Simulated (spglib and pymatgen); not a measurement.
## Ce2Zn3Cu7 in P2/m

Space group P2/m (No. 10); a = 5.149 Å, b = 4.121 Å, c = 8.953 Å, α = 90.00°, β = 90.35°, γ = 90.00°

```csv
atom,site,symmetry,x,y,z
Ce,2m,m,0.2504,0.0000,0.2526
Zn,2n,m,0.7453,0.5000,0.2534
Zn,1b,2/m,0.0000,0.5000,0.0000
Cu,1h,2/m,0.5000,0.5000,0.5000
Cu,1e,2/m,0.5000,0.5000,0.0000
Cu,1f,2/m,0.0000,0.5000,0.5000
Cu,2m,m,0.7437,0.0000,0.0805
Cu,2m,m,0.2480,0.0000,0.5796
```

**Question.** Decompose the zone-centre vibrations into irreducible representations and say which are IR or Raman active.

**Answer.** Point group 2/m, 12 atoms in the primitive cell, 36 modes. Γ = 8Ag + 4Bg + 8Au + 16Bu. Acoustic: Au + 2Bu. IR active: 7Au + 14Bu. Raman active: 8Ag + 4Bg. Silent: none. (Labels as in phonopy's character tables, standard setting.)

Coordinates from mp-1226833 of the Materials Project (computed, not measured). (spglib and pymatgen; tolerance 0.01 Å.)
